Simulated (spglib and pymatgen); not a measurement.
Simulated powder pattern, Co Kα, λ = 1.79026 Å (kinematic, ideal powder, no thermal factors, no anomalous dispersion; the 14 strongest lines at most, above 1 %, up to 2θ = 90°):

| 2θ (°) | I/Imax (%) |
|---|---|
| 24.14 | 3.7 |
| 29.72 | 8.7 |
| 38.68 | 2.1 |
| 46.09 | 2.5 |
| 46.12 | 100 |
| 49.44 | 20 |
| 55.86 | 28 |
| 64.55 | 1.5 |
| 77.79 | 21 |
| 82.97 | 8.9 |

Task: Pick the candidate that matches the pattern.
(A) AlAs, F-43m (No. 216), a = b = c = 5.6758 Å, α = β = γ = 90.00°
(B) TiTe2, P-3m1 (No. 164), a = b = 3.8242 Å, c = 6.7183 Å, α = β = 90.00°, γ = 120.00°
(C) TiS2, C2/m (No. 12), a = 5.9357 Å, b = 3.4270 Å, c = 11.2459 Å, α = γ = 90.00°, β = 95.54°
(D) TiAl3, I4/mmm (No. 139), a = b = 3.8222 Å, c = 8.5613 Å, α = β = γ = 90.00°

Result: D, TiAl3, I4/mmm (No. 139), a = b = 3.8222 Å, c = 8.5613 Å, α = β = γ = 90.00°

Other candidates: TiTe2, DFT-relaxed, Materials Project mp-1907; AlAs, DFT-relaxed, Materials Project mp-2172; TiS2, DFT-relaxed, Materials Project mp-1062030.

The structure is the DFT-relaxed one (GGA, GGA+U or r2SCAN) of Materials Project entry mp-542915. (spglib and pymatgen; tolerance 0.01 Å.)
